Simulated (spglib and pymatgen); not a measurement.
**Pr(P₃Os)₄ in Im-3**

Space group Im-3 (No. 204); a = 8.099 Å, b = 8.099 Å, c = 8.099 Å, α = 90.00°, β = 90.00°, γ = 90.00°

```json
[
 {"atom": "Pr", "site": "2a", "symmetry": "m-3.", "x": "0.0000", "y": "0.0000", "z": "0.0000"},
 {"atom": "P", "site": "24g", "symmetry": "m..", "x": "0.0000", "y": "0.3575", "z": "0.1431"},
 {"atom": "Os", "site": "8c", "symmetry": ".-3.", "x": "0.2500", "y": "0.2500", "z": "0.2500"}
]
```

**Question.** Expand the sites to the full conventional cell.

**Answer.** 34 atoms, in fractional coordinates:

| atom | x | y | z |
|---|---|---|---|
| Pr | 0.0000 | 0.0000 | 0.0000 |
| Pr | 0.5000 | 0.5000 | 0.5000 |
| P | 0.0000 | 0.3575 | 0.1431 |
| P | 0.0000 | 0.3575 | 0.8569 |
| P | 0.0000 | 0.6425 | 0.1431 |
| P | 0.0000 | 0.6425 | 0.8569 |
| P | 0.1425 | 0.3569 | 0.5000 |
| P | 0.1425 | 0.6431 | 0.5000 |
| P | 0.1431 | 0.0000 | 0.3575 |
| P | 0.1431 | 0.0000 | 0.6425 |
| P | 0.3569 | 0.5000 | 0.1425 |
| P | 0.3569 | 0.5000 | 0.8575 |
| P | 0.3575 | 0.1431 | 0.0000 |
| P | 0.3575 | 0.8569 | 0.0000 |
| P | 0.5000 | 0.1425 | 0.3569 |
| P | 0.5000 | 0.1425 | 0.6431 |
| P | 0.5000 | 0.8575 | 0.3569 |
| P | 0.5000 | 0.8575 | 0.6431 |
| P | 0.6425 | 0.1431 | 0.0000 |
| P | 0.6425 | 0.8569 | 0.0000 |
| P | 0.6431 | 0.5000 | 0.1425 |
| P | 0.6431 | 0.5000 | 0.8575 |
| P | 0.8569 | 0.0000 | 0.3575 |
| P | 0.8569 | 0.0000 | 0.6425 |
| P | 0.8575 | 0.3569 | 0.5000 |
| P | 0.8575 | 0.6431 | 0.5000 |
| Os | 0.2500 | 0.2500 | 0.2500 |
| Os | 0.2500 | 0.2500 | 0.7500 |
| Os | 0.2500 | 0.7500 | 0.2500 |
| Os | 0.2500 | 0.7500 | 0.7500 |
| Os | 0.7500 | 0.2500 | 0.2500 |
| Os | 0.7500 | 0.2500 | 0.7500 |
| Os | 0.7500 | 0.7500 | 0.2500 |
| Os | 0.7500 | 0.7500 | 0.7500 |

Coordinates from mp-1188990 of the Materials Project (computed, not measured). (spglib and pymatgen; tolerance 0.01 Å.)
